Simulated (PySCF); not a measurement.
Computed shifts of a molecule C5H7N, PBE/pcSseg-1 in PySCF, GIAO, gas phase, equivalent atoms averaged, in ppm (number of nuclei): ¹³C: 167.0 (1), 120.9 (1), 106.5 (1), 34.2 (1), 17.9 (1). ¹⁵N: 331.0 (1). ¹H: 6.72 (1), 5.49 (1), 3.14 (1), 2.50 (1), 1.42 (3). References: ¹³C against TMS (σ = 182.0 ppm); ¹⁵N against NH3 (σ = 267.0 ppm); ¹H against TMS (σ = 31.49 ppm), references at their B3LYP-D3(BJ)/def2-TZVP geometries, non-relativistic. Geometry: B3LYP-D3(BJ)/def2-SVP. Other conformers were not sampled.

Task: Which structure fits?
A. Cc1cc[nH]c1
B. C#CC1CNC1
C. C#C[C@@H](N)C=C
D. CC/C=C\C#N

Result: D, CC/C=C\C#N
